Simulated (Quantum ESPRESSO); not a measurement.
Quantum ESPRESSO run on MgH₂ (Cm, 6 atoms in the cell): self-consistent single point.

Computed with PBE, GBRV 1.5 ultrasoft (PBE) pseudopotentials (plane waves; Quantum ESPRESSO).

The change in words: 1 x 1 x 1 supercell, one H atom moved by 0.02 angstrom along z. Reference geometry:
```
MgH2
1.0
    4.53356     0.00000     0.00000
    0.00000     4.53356     0.00000
    0.00000     0.00000     3.02906
Mg H
2 4
Cartesian
  0.00000   0.00000   0.00000
  2.26678   2.26678   1.51453
  1.37820   1.37820   0.00000
  3.64498   0.88858   1.51453
  0.88858   3.64498   1.51453
  3.15536   3.15536   0.00000
```

Reference input (self-consistent single point, DFT, PBE, plane waves, GBRV 1.5 ultrasoft (PBE) pseudopotentials): ecutwfc = 40 Ry; ecutrho = 200 Ry; occupations = smearing; smearing = fd; degauss = 0.000734986 Ry; potentials = {Mg: mg_pbe_v1.4.uspp.F.UPF, H: h_pbe_v1.4.uspp.F.UPF}; K_POINTS = automatic 3 3 5 0 0 0; conv_thr = 1e-09 Ry. This run's input differs from it in these lines:

```diff
@@ -10,5 +10,3 @@
 &system
-    ibrav = 6
-    celldm(1) = 8.5671867696
-    celldm(3) = 0.668141592920
+    ibrav = 0
     nat = 6
@@ -32,3 +30,3 @@
 H     0.8040000000    0.1960000000    0.5000000000
-H     0.1960000000    0.8040000000    0.5000000000
+H     0.1960000000    0.8040000000    0.5066030000
 H     0.6960000000    0.6960000000    0.0000000000
@@ -36,2 +34,6 @@
 3 3 5  0 0 0
+CELL_PARAMETERS angstrom
+   4.5335600000     0.0000000000     0.0000000000
+   0.0000000000     4.5335600000     0.0000000000
+   0.0000000000     0.0000000000     3.0290600000
```

Output, abridged:

```
     Self-consistent Calculation

     iteration #  1     ecut=    40.00 Ry     beta= 0.70

---- Real-time Memory Report at c_bands before calling an iterative solver
           113 MiB given to the printing process from OS
            26 MiB allocation reported by mallinfo(arena+hblkhd)
------------------

     total energy              =    -255.29553465 Ry
     estimated scf accuracy    <       0.55489919 Ry

     iteration #  2     ecut=    40.00 Ry     beta= 0.70

---- Real-time Memory Report at c_bands before calling an iterative solver
           128 MiB given to the printing process from OS
   [... lines left out ...]

---- Real-time Memory Report at c_bands before calling an iterative solver
           130 MiB given to the printing process from OS
            36 MiB allocation reported by mallinfo(arena+hblkhd)
------------------

     total energy              =    -255.39298474 Ry
     estimated scf accuracy    <       0.00000004 Ry

     iteration #  7     ecut=    40.00 Ry     beta= 0.70

---- Real-time Memory Report at c_bands before calling an iterative solver
           131 MiB given to the printing process from OS
            36 MiB allocation reported by mallinfo(arena+hblkhd)
------------------
     End of self-consistent calculation

     the Fermi energy is     1.8659 ev

!    total energy              =    -255.39298475 Ry
     estimated scf accuracy    <          7.0E-11 Ry
     smearing contrib. (-TS)   =       0.00000000 Ry
     internal energy E=F+TS    =    -255.39298475 Ry

     convergence has been achieved in   7 iterations

     Forces acting on atoms (cartesian axes, Ry/au):

     atom    1 type  1   force =    -0.00005595    0.00005595    0.00168144
     atom    2 type  1   force =    -0.00000370    0.00000370    0.00013436
     atom    3 type  2   force =     0.00059239    0.00059179    0.00038461
     atom    4 type  2   force =     0.00059219   -0.00059219   -0.00001497
     atom    5 type  2   force =    -0.00053314    0.00053314   -0.00257004
     atom    6 type  2   force =    -0.00059179   -0.00059239    0.00038461

     Total force =     0.003525     Total SCF correction =     0.000014

          total   stress  (Ry/bohr**3)                   (kbar)     P=       -6.33
  -0.00003194  -0.00000016  -0.00000360           -4.70       -0.02       -0.53
  -0.00000016  -0.00003194   0.00000360           -0.02       -4.70        0.53
  -0.00000360   0.00000360  -0.00006518           -0.53        0.53       -9.59

   JOB DONE.
```

The run converged in 7 iterations. Against the reference run the free energy hardly moves (within 1 meV/atom), the pressure hardly changes (-0.62 to -0.63 GPa), the largest force goes from 0.021 to 0.069 eV/Å and the gap on the mesh goes from 4.171 to 4.160 eV.

The starting cell has typed, rounded lattice constants, without a prior relaxation at this level. Its lattice was rescaled by up to half a per cent. For this run, on top of that: 1 x 1 x 1 supercell, one H atom moved by 0.02 angstrom along z.
